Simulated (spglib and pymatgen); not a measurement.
This cell was written in a non-standard basis with a shifted origin.

```
Tb2TeO2
1.0
   -1.96536    -1.96536    -6.24806
    1.96536    -1.96536    -6.24806
   -1.96536    -1.96536     6.24806
O Tb Te
2 2 1
Cartesian
 -1.19975  -1.61154  -2.93078
 -1.19975  -1.61154   3.31728
 -1.19975  -3.57690  -1.83624
  0.76561  -1.61154  -4.02531
 -1.19975  -3.57690  -6.05481
```

Determine the space group and list the independent atoms.

Tetragonal, point group 4/mmm, Pearson symbol tI10; the primitive cell holds 5 atoms. Sites, in one of the equivalent choices of origin:

Space group I4/mmm (No. 139); a = b = 3.931 Å, c = 12.496 Å, α = β = γ = 90.00°

```tsv
atom	site	symmetry	x	y	z
Tb	4e	4mm	0.0000	0.0000	0.3376
Te	2a	4/mmm	0.0000	0.0000	0.0000
O	4d	-4m2	0.0000	0.5000	0.2500
```

Coordinates from mp-16036 of the Materials Project (computed, not measured). Analysis: spglib and pymatgen, 0.01 Å.
